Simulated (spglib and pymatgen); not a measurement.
Space group Cmcm (No. 63); a = 3.3787 Å, b = 10.8957 Å, c = 4.2631 Å, α = β = γ = 90.00°

```tsv
atom	site	symmetry	x	y	z
Zr	4c	m2m	0.0000	0.1593	0.2500
Al	4c	m2m	0.0000	0.4287	0.2500
```

The cell is strained by -2 % along [010]; perpendicular directions and fractional coordinates are kept.

Question: Give the symmetry of the changed crystal and its independent sites.

Answer: Orthorhombic, point group mmm (order 8, from 8), Pearson symbol oS8. Sites in one of the equivalent settings:

Space group Cmcm (No. 63); a = 3.3787 Å, b = 10.6778 Å, c = 4.2631 Å, α = 90.00°, β = 90.00°, γ = 90.00°

```csv
atom,site,symmetry,x,y,z
Zr,4c,m2m,0.0000,0.1593,0.2500
Al,4c,m2m,0.0000,0.4287,0.2500
```

Coordinates from mp-11233 of the Materials Project (computed, not measured). (spglib and pymatgen; tolerance 0.01 Å.)
